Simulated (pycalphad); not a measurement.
**Phase fractions of Al-3.96Cu-14.66Mg (at.%)**

Computed with pycalphad from the COST 507 light-alloy database (1999), at 1 atm. These are 1990s assessments: newer ones move some temperatures and phases. Amounts are mole fractions of atoms. Diffusion is slow at the low end, where real alloys seldom reach equilibrium.

```
T (°C)  LIQUID  FCC_A1  SPHASE    TAU
------  ------  ------  ------  -----
587      1.000       -       -      -
547          ?       ?       -      -
507      0.528   0.472       -      -
467          -   0.818   0.111  0.071
427          -   0.759   0.097  0.144
387          -   0.718   0.082  0.200
347          -   0.690   0.066  0.244
307          -   0.670   0.052  0.278
267          -   0.655   0.038  0.306
227          -   0.646   0.025  0.329
187          -       ?       ?      ?
147          -   0.637   0.002  0.361
107          -   0.634       -  0.366
```

Question: Complete the blanks.

Answer: 
- 547, LIQUID: 0.797
- 547, FCC_A1: 0.203
- 187, FCC_A1: 0.640
- 187, SPHASE: 0.013
- 187, TAU: 0.347

Database names, with the compositions (at.%) that they take in these runs: SPHASE: Al 50 Cu 25 Mg 25; TAU: Al 50-52 Mg 39 Cu 8-11. FCC_A1 is fcc.
